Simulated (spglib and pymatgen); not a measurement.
Space group P4/mmm (No. 123); a = b = 3.651 Å, c = 3.531 Å, α = β = γ = 90.00°

```csv
atom,site,symmetry,x,y,z
Yb,1d,4/mmm,0.5000,0.5000,0.5000
Ga,1a,4/mmm,0.0000,0.0000,0.0000
```

**Question.** Do the factor-group analysis of the Γ-point phonons.

**Answer.** Point group 4/mmm, 2 atoms in the primitive cell, 6 modes. Γ = 2A2u + 2Eu. Acoustic: A2u + Eu. IR active: A2u + Eu. Raman active: none. Silent: none. (Labels as in phonopy's character tables, standard setting.)

The structure is the DFT-relaxed one (GGA, GGA+U or r2SCAN) of Materials Project entry mp-396. (spglib and pymatgen; tolerance 0.01 Å.)
